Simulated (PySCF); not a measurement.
Gas-phase reaction: 3 Ga(OH)3 + 2 O3 → 3 GaOH + 6 HO2

Energies from PySCF (xtb for GFN2), thermal terms from the rigid-rotor harmonic-oscillator model, ideal gas at 1 bar. † marks an energy on the PBE0/def2-TZVP geometry and frequencies; other levels use their own. MP2 and CCSD(T) freeze the core. 6-31G* has spherical d functions here. Open shells (unrestricted): HO2 (multiplicity 2); the rest are closed-shell singlets. GFN2 has no spin-polarisation term. Ga: all electrons, no relativistic terms. Ga(OH)3, GaOH: computed as isolated molecules; such fragments, hydroxides, amides, oligomers or adducts are transient or little studied in the gas. MP2 isn't extrapolated to the basis-set limit; its ΔH°(298 K) is 1798.8 kJ in def2-SVP and 1894.2 kJ in def2-TZVPP. CCSD(T) isn't extrapolated to the basis-set limit; its ΔH°(298 K) is 1466.0 kJ in def2-SVP and 1554.2 kJ in def2-TZVPP. The harmonic model lacks anharmonicity and excited electronic states, which grow with temperature; levels with a mode under 35 cm⁻¹ are left out. Strong static correlation: O3. Warning, large T1 diagnostic: O3 (CCSD(T)/def2-TZVPP†). Warning, point group unlike the PBE0 one: GaOH (GFN2-xTB).

ΔH° and ΔS° at 298 K: CCSD(T)/def2-TZVPP† 1554 kJ, 690 J/K; GFN2-xTB 1596 kJ, 620 J/K; HF/6-31G* 752 kJ, 700 J/K; MP2/def2-TZVPP† 1894 kJ, 690 J/K; PBE0/def2-QZVP† 1354 kJ, 690 J/K; PBE0/def2-TZVP 1346 kJ, 690 J/K.

With the heat capacities included, give log10 K (1 bar) at 500, 800, 1600, 1800, 2000 K from CCSD(T)/def2-TZVPP†, GFN2-xTB, HF/6-31G*, MP2/def2-TZVPP†, PBE0/def2-QZVP†, PBE0/def2-TZVP.


```
T (K)  CCSD(T)/def2-TZVPP†  GFN2-xTB  HF/6-31G*  MP2/def2-TZVPP†  PBE0/def2-QZVP†  PBE0/def2-TZVP
-----  -------------------  --------  ---------  ---------------  ---------------  --------------
500                 -126.6    -134.7      -42.2           -162.1           -105.6          -104.8
800                  -66.3     -73.0      -13.3            -88.5            -53.3           -52.7
1600                 -17.2     -22.5        9.6            -28.3            -10.6           -10.4
1800                 -11.8     -17.0       12.1            -21.7             -6.0            -5.8
2000                  -7.6     -12.6       14.0            -16.5             -2.4            -2.2
```
